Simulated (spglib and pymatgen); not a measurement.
This cell was written in a non-standard basis with a shifted origin.

```yaml
crystal:
  lattice:
    - [-12.82247, 0.00000, 10.13140]
    - [6.35320, -3.65888, 0.00000]
    - [0.00000, 7.31777, 0.00000]
  atoms:
    - { symbol: Cu, position: [0.29383, 0.57928, 0.43882] }
    - { symbol: Cu, position: [0.16953, 0.35008, 0.00902] }
    - { symbol: Cu, position: [0.79243, 0.25728, 0.27782] }
    - { symbol: Cu, position: [0.42033, 0.83668, 0.24592] }
    - { symbol: Cu, position: [0.42013, 0.52048, 0.56572] }
    - { symbol: Cu, position: [0.66613, 0.31608, 0.46352] }
    - { symbol: Cu, position: [0.04313, 0.41828, 0.18152] }
    - { symbol: Cu, position: [0.16893, 0.00128, 0.31242] }
    - { symbol: Cu, position: [0.91733, 0.83528, 0.72942] }
    - { symbol: Cu, position: [0.66593, 0.99988, 0.82752] }
    - { symbol: Cu, position: [0.16943, 0.65648, 0.61942] }
    - { symbol: Cu, position: [0.91673, 0.48648, 0.07722] }
    - { symbol: Cu, position: [0.42023, 0.15708, 0.88682] }
    - { symbol: Cu, position: [0.66603, 0.67948, 0.14802] }
    - { symbol: Cu, position: [0.91683, 0.18008, 0.38122] }
    - { symbol: Sn, position: [0.52323, 0.71528, 0.00652] }
    - { symbol: Sn, position: [0.06243, 0.81428, 0.56462] }
    - { symbol: Sn, position: [0.77393, 0.86168, 0.89482] }
    - { symbol: Sn, position: [0.54313, 0.41828, 0.35222] }
    - { symbol: Sn, position: [0.31233, 0.97488, 0.45142] }
    - { symbol: Sn, position: [0.04313, 0.41828, 0.82522] }
    - { symbol: Sn, position: [0.29213, 0.21828, 0.08002] }
    - { symbol: Sn, position: [0.02383, 0.02228, 0.16862] }
    - { symbol: Sn, position: [0.56303, 0.12128, 0.70952] }
    - { symbol: Sn, position: [0.29153, 0.58648, 0.79922] }
    - { symbol: Sn, position: [0.79413, 0.61828, 0.28002] }
    - { symbol: Sn, position: [0.79473, 0.25008, 0.63102] }
```

### Question
Find the space group, the conventional cell and the occupied Wyckoff positions.

### Answer
Monoclinic, point group 2, Pearson symbol mS54; the primitive cell holds 27 atoms. Sites, in one of the equivalent choices of origin:

Space group C2 (No. 5); a = 12.7064 Å, b = 7.3178 Å, c = 10.1321 Å, α = γ = 90.00°, β = 90.66°

| atom | site | symmetry | x | y | z |
|---|---|---|---|---|---|
| Cu | 2a | 2 | 0.0000 | 0.6793 | 0.0000 |
| Cu | 4c | 1 | 0.0077 | 0.0152 | 0.6229 |
| Cu | 4c | 1 | 0.4928 | 0.4981 | 0.1263 |
| Cu | 4c | 1 | 0.3298 | 0.3561 | 0.2507 |
| Cu | 4c | 1 | 0.3259 | 0.0124 | 0.6230 |
| Cu | 4c | 1 | 0.1657 | 0.5187 | 0.1258 |
| Cu | 4c | 1 | 0.3395 | 0.0409 | 0.1264 |
| Cu | 4c | 1 | 0.3320 | 0.0345 | 0.3772 |
| Sn | 2a | 2 | 0.0000 | 0.3230 | 0.0000 |
| Sn | 2b | 2 | 0.5000 | 0.8500 | 0.5000 |
| Sn | 4c | 1 | 0.1643 | 0.2129 | 0.7516 |
| Sn | 4c | 1 | 0.1787 | 0.8644 | 0.0193 |
| Sn | 4c | 1 | 0.3316 | 0.3558 | 0.5199 |
| Sn | 4c | 1 | 0.0091 | 0.6709 | 0.2692 |
| Sn | 4c | 1 | 0.1510 | 0.1778 | 0.2490 |

Coordinates from mp-568524 of the Materials Project (computed, not measured). (spglib and pymatgen; tolerance 0.01 Å.)
